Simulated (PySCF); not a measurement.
Gas-phase reaction: AlCl3 + NH3 = AlCl3.NH3

Computed with PySCF and rigid-rotor harmonic-oscillator thermochemistry at 1 bar. † marks an energy on the PBE0/def2-TZVP geometry and frequencies. MP2 freezes the core. All species are closed-shell singlets. Adducts (AlCl3.NH3) have no counterpoise correction, and HF, PBE, BLYP, B3LYP and PBE0 lack dispersion. MP2 isn't extrapolated to the basis-set limit; its ΔH°(298 K) is -171.4 kJ in def2-SVP and -158.1 kJ in def2-TZVPP. The harmonic model lacks anharmonicity and excited electronic states, which grow with temperature; levels with a mode under 35 cm⁻¹ are left out. Soft modes under 120 cm⁻¹ make the harmonic entropy rough for AlCl3.NH3.

ΔH° and ΔS° at 298 K: BLYP/def2-TZVP† -123 kJ, -134 J/K; HF/def2-TZVP† -144 kJ, -134 J/K; MP2/def2-SVP† -171 kJ, -134 J/K; PBE0/def2-QZVP† -149 kJ, -134 J/K; r2SCAN/def2-TZVP† -158 kJ, -134 J/K; LDA/def2-TZVP† -176 kJ, -134 J/K.

**Question.** With the heat capacities included, give log10 K (1 bar) at 800, 1600, 1800, 2000, 2500 K from BLYP/def2-TZVP†, HF/def2-TZVP†, MP2/def2-SVP†, PBE0/def2-QZVP†, r2SCAN/def2-TZVP†, LDA/def2-TZVP†.

**Answer.** 
```tsv
T (K)	BLYP/def2-TZVP†	HF/def2-TZVP†	MP2/def2-SVP†	PBE0/def2-QZVP†	r2SCAN/def2-TZVP†	LDA/def2-TZVP†
800	1.2	2.6	4.4	2.9	3.5	4.7
1600	-2.5	-1.8	-0.9	-1.7	-1.4	-0.8
1800	-2.9	-2.3	-1.5	-2.1	-1.9	-1.3
2000	-3.2	-2.6	-1.9	-2.5	-2.3	-1.8
2500	-3.7	-3.2	-2.7	-3.1	-3.0	-2.6
```
